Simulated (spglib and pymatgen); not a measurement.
## K(PRu)₂ in I4/mmm

Space group I4/mmm (No. 139); a = b = 4.0231 Å, c = 12.4936 Å, α = β = γ = 90.00°

| atom | site | symmetry | x | y | z |
|---|---|---|---|---|---|
| K | 2a | 4/mmm | 0.0000 | 0.0000 | 0.0000 |
| P | 4e | 4mm | 0.0000 | 0.0000 | 0.3387 |
| Ru | 4d | -4m2 | 0.0000 | 0.5000 | 0.2500 |

**Question.** How many optical modes are there at Γ, of which symmetry, and which show in IR and Raman spectra?

**Answer.** Point group 4/mmm, 5 atoms in the primitive cell, 15 modes. Γ = A1g + B1g + 2Eg + 3A2u + 3Eu. Acoustic: A2u + Eu. IR active: 2A2u + 2Eu. Raman active: A1g + B1g + 2Eg. Silent: none. (Labels as in phonopy's character tables, standard setting.)

The structure is the DFT-relaxed one (GGA, GGA+U or r2SCAN) of Materials Project entry mp-1207022. Analysis: spglib and pymatgen, 0.01 Å.
